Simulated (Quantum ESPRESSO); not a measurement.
# A self-consistent single point of MgSe (I4mm, 2 atoms in the cell) with Quantum ESPRESSO

Method of the run: PBE, SSSP 1.1.2 efficiency (PBE) pseudopotentials (plane waves; Quantum ESPRESSO).

The input file:

```fortran
&CONTROL
 calculation = 'scf',
 prefix = 'pwscf',
 outdir = './work',
 pseudo_dir = './',
 tprnfor = .true.,
 tstress = .true.,
/
&SYSTEM
 ibrav = 0,
 nat = 2,
 ntyp = 2,
 ecutwfc = 40,
 ecutrho = 320,
 occupations = 'smearing',
 smearing = 'fd',
 degauss = 0.00147,
/
&ELECTRONS
 conv_thr = 1e-8,
 mixing_beta = 0.3,
/
ATOMIC_SPECIES
Mg    24.3050  Mg.pbe-n-kjpaw_psl.0.3.0.UPF
Se    78.9710  Se_pbe_v1.uspp.F.UPF
ATOMIC_POSITIONS {bohr}
Mg    0.00000000    0.00000000    0.09448683
Se    5.18474708    5.18474708    5.18474708
K_POINTS {automatic}
8 8 8  0 0 0
CELL_PARAMETERS {bohr}
   0.00000000     5.18474708     5.18474708
   5.18474708     0.00000000     5.18474708
   5.18474708     5.18474708     0.00000000
```

Log, with long lists cut:

```
     file Mg.pbe-n-kjpaw_psl.0.3.0.UPF: wavefunction(s)  3S renormalized
     Message from routine setup:
     using ibrav=0 with symmetry is DISCOURAGED, use correct ibrav instead
     G-vector sticks info
     --------------------
     sticks:   dense  smooth     PW     G-vecs:    dense   smooth      PW
     Sum        1177     595    187                26813     9505    1687

     bravais-lattice index     =            0
     lattice parameter (alat)  =       7.3323  a.u.
     unit-cell volume          =     278.7486 (a.u.)^3
     number of atoms/cell      =            2
     number of atomic types    =            2
     number of electrons       =         8.00
     number of Kohn-Sham states=            8
     kinetic-energy cutoff     =      40.0000  Ry
     charge density cutoff     =     320.0000  Ry
     scf convergence threshold =      1.0E-08
     mixing beta               =       0.3000
     number of iterations used =            8  plain     mixing
     Exchange-correlation= SLA  PW   PBE  PBE
                           (   1   4   3   4   0   0   0)

     crystal axes: (cart. coord. in units of alat)
               a(1) = (   0.000000   0.707107   0.707107 )
               a(2) = (   0.707107   0.000000   0.707107 )
               a(3) = (   0.707107   0.707107   0.000000 )

     reciprocal axes: (cart. coord. in units 2 pi/alat)
               b(1) = ( -0.707107  0.707107  0.707107 )
               b(2) = (  0.707107 -0.707107  0.707107 )
               b(3) = (  0.707107  0.707107 -0.707107 )

     ./Mg.pbe-n-kjpaw_psl.0.3.0.UPF
     Pseudo is Projector augmented-wave + core cor, Zval =  2.0
     Shape of augmentation charge: PSQ
     Using radial grid of 1129 points,  4 beta functions with:
     Q(r) pseudized with 0 coefficients

     ./Se_pbe_v1.uspp.F.UPF
     Pseudo is Ultrasoft + core correction, Zval =  6.0
     Using radial grid of  877 points,  6 beta functions with:
     Q(r) pseudized with  8 coefficients,  rinner =    1.300   1.300   1.300
                                                       1.300   1.300

     atomic species   valence    mass     pseudopotential
     Mg                2.00    24.30500     Mg( 1.00)
     Se                6.00    78.97100     Se( 1.00)

      8 Sym. Ops. (no inversion) found

   Cartesian axes

     site n.     atom                  positions (alat units)
         1        Mg     tau(   1) = (   0.0000000   0.0000000   0.0128863  )
         2        Se     tau(   2) = (   0.7071068   0.7071068   0.7071068  )

     number of k points=    59  Fermi-Dirac smearing, width (Ry)=  0.0015
                       cart. coord. in units 2pi/alat
        k(    1) = (   0.0000000   0.0000000   0.0000000), wk =   0.0039062
        k(    2) = (   0.0883883   0.0883883  -0.0883883), wk =   0.0312500
        k(    3) = (   0.1767767   0.1767767  -0.1767767), wk =   0.0312500
   [... 56 lines left out ...]

     Dense  grid:    26813 G-vectors     FFT dimensions: (  45,  45,  45)

     Smooth grid:     9505 G-vectors     FFT dimensions: (  30,  30,  30)

     Initial potential from superposition of free atoms

     starting charge       7.9990, renormalised to       8.0000

     Self-consistent Calculation

     iteration #  1     ecut=    40.00 Ry     beta= 0.30
     Davidson diagonalization with overlap
     ethr =  1.00E-02,  avg # of iterations =  4.5

     Threshold (ethr) on eigenvalues was too large:
     Diagonalizing with lowered threshold

     Davidson diagonalization with overlap
     ethr =  8.47E-04,  avg # of iterations =  1.3

     total energy              =     -77.40041023 Ry
     estimated scf accuracy    <       0.06708496 Ry

     iteration #  2     ecut=    40.00 Ry     beta= 0.30
     Davidson diagonalization with overlap
     ethr =  8.39E-04,  avg # of iterations =  1.0

     total energy              =     -77.39898625 Ry
     estimated scf accuracy    <       0.01534419 Ry

     iteration #  3     ecut=    40.00 Ry     beta= 0.30
     Davidson diagonalization with overlap
     ethr =  1.92E-04,  avg # of iterations =  1.8

     total energy              =     -77.40108230 Ry
     estimated scf accuracy    <       0.00127843 Ry

   [... 3 blocks of this kind left out ...]

     iteration #  7     ecut=    40.00 Ry     beta= 0.30
     Davidson diagonalization with overlap
     ethr =  1.61E-09,  avg # of iterations =  5.2

     total energy              =     -77.40137029 Ry
     estimated scf accuracy    <       0.00000002 Ry

     iteration #  8     ecut=    40.00 Ry     beta= 0.30
     Davidson diagonalization with overlap
     ethr =  3.11E-10,  avg # of iterations =  3.3

     End of self-consistent calculation

          k = 0.0000 0.0000 0.0000 (  1243 PWs)   bands (ev):

    -7.8550   4.9857   4.9899   4.9899   7.4495  12.4238  12.4238  12.4283

          k = 0.0884 0.0884-0.0884 (  1209 PWs)   bands (ev):

    -7.7262   3.7822   4.8910   4.8936   8.4231  12.0898  12.6352  12.6401

   [... 57 blocks of this kind left out ...]

     the Fermi energy is     6.1359 ev

!    total energy              =     -77.40137033 Ry
     estimated scf accuracy    <          3.0E-09 Ry
     smearing contrib. (-TS)   =      -0.00000000 Ry
     internal energy E=F+TS    =     -77.40137033 Ry

     The total energy is F=E-TS. E is the sum of the following terms:
     one-electron contribution =       3.07481624 Ry
     hartree contribution      =       2.44910497 Ry
     xc contribution           =     -31.44926982 Ry
     ewald contribution        =     -20.20651706 Ry
     one-center paw contrib.   =     -31.26950467 Ry

     convergence has been achieved in   8 iterations

     Forces acting on atoms (cartesian axes, Ry/au):

     atom    1 type  1   force =    -0.00000000    0.00000000   -0.00424008
     atom    2 type  2   force =     0.00000000   -0.00000000    0.00424008

     Total force =     0.005996     Total SCF correction =     0.000008

          total   stress  (Ry/bohr**3)                   (kbar)     P=        5.77
   0.00003401   0.00000000   0.00000000            5.00        0.00        0.00
   0.00000000   0.00003401   0.00000000            0.00        5.00        0.00
   0.00000000   0.00000000   0.00004972            0.00        0.00        7.31

   JOB DONE.
```

The run converged in 8 iterations.

The starting cell has typed, rounded lattice constants, without a prior relaxation at this level. Its lattice was rescaled by up to half a per cent. One atom was moved a little off its site on purpose.
